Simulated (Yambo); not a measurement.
Yambo run on Cs₂PtC₂ (space group P-3m1, No. 164). The wavefunctions come from this Quantum ESPRESSO step (LDA, PseudoDojo standard norm-conserving files, scalar-relativistic):

```
&CONTROL
  calculation = 'nscf'
  pseudo_dir = './pseudo'
  outdir = './out'
/
&SYSTEM
  ibrav = 0
  nat = 5
  ntyp = 3
  ecutwfc = 84.0
  ecutrho = 336.0
  occupations = 'fixed'
  force_symmorphic = .true.
  nbnd = 208
/
&ELECTRONS
  conv_thr = 5e-09
  diago_full_acc = .true.
  diago_thr_init = 1e-08
/
ATOMIC_SPECIES
C 12.0110 C.upf
Cs 132.9055 Cs.upf
Pt 195.0840 Pt.upf
CELL_PARAMETERS angstrom
  5.701099814000   0.000000000000   0.000000000000
 -2.850549907000   4.937297268000   0.000000000000
  0.000000000000   0.000000000000   5.212680000000
ATOMIC_POSITIONS crystal
C   0.000000000000   0.000000000000   0.378280000000
C   0.000000000000   0.000000000000   0.621720000000
Cs   0.333333333000   0.666666667000   0.275550000000
Cs   0.666666667000   0.333333333000   0.724450000000
Pt   0.000000000000   0.000000000000   0.000000000000
K_POINTS automatic
3 3 2 0 0 0
```

Yambo input:

```
rim_cut
gw0
dyson
el_el_corr
HF_and_locXC
ppa
em1d
RandQpts= 1000000
RandGvec= 1 Ry
EXXRLvcs= 84 Ry
VXCRLvcs= 336 Ry
Chimod= "HARTREE"
% BndsRnXp
 5 | 206 |
%
NGsBlkXp= 7 Ry
% LongDrXp
 1.0 | 1.0 | 1.0 |
%
PPAPntXp= 27.2114 eV
% GbndRnge
 1 | 206 |
%
GTermKind= "BG"
DysSolver= "n"
ExtendOut
% QPkrange
 2 | 2 | 22 | 23 |
 4 | 4 | 22 | 23 |
%
```

k points by index: 2 = A, 4 = (0, 0.333, -0.5).

The o-*.qp file then holds:

```
#    K-point    Band    Eo [eV]    E [eV]    E-Eo [eV]    Vxc [eV]    Vnlxc [eV]    Sc|Eo [eV]    Sc|E [eV]    dSc/dw|Eo [eV]    Re(Z)    Im(Z)
#
    2    22    -0.052623    -0.366633    -0.314010    -18.20112    -21.37482    2.768170    2.859699    -7.928302    0.774374    -0.001613
    2    23    1.172660    1.712555    0.539895    -9.631958    -5.803283    -3.164634    -3.288780    -6.255836    0.813073    -0.001376
    4    22    0.000000    -0.314832    -0.314832    -18.17059    -21.28351    2.706446    2.798079    -7.916657    0.774631    -0.001607
    4    23    1.315449    1.809814    0.494365    -9.697386    -5.926314    -3.162757    -3.276706    -6.270725    0.812712    -0.001385
```
(The two width columns are left out.) Convergence of these settings isn't established.

Spin-orbit coupling is not included.

Geometry of the Materials Project entry, not relaxed at this level.
